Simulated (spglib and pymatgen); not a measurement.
## Ti$_{3}$Sn in Pm-3m

Space group Pm-3m (No. 221); a = 4.1569 Å, b = 4.1569 Å, c = 4.1569 Å, α = 90.00°, β = 90.00°, γ = 90.00°

```csv
atom,site,symmetry,x,y,z
Ti,3c,4/mm.m,0.0000,0.5000,0.5000
Sn,1a,m-3m,0.0000,0.0000,0.0000
```

The cell is strained by -3 % along [111]; perpendicular directions and fractional coordinates are kept.

Q: What space group results, and how do the sites split?

A: Trigonal, point group -3m (order 12, from 48), Pearson symbol hR4. Sites in one of the equivalent settings:

Space group R-3m, hexagonal axes (No. 166); a = b = 5.879 Å, c = 6.984 Å, α = β = 90.00°, γ = 120.00°

```csv
atom,site,symmetry,x,y,z
Ti,9e,.2/m,0.0000,0.5000,0.0000
Sn,3a,-3m,0.0000,0.0000,0.0000
```

Coordinates from mp-570691 of the Materials Project (computed, not measured). By spglib and pymatgen, symprec 0.01 Å.
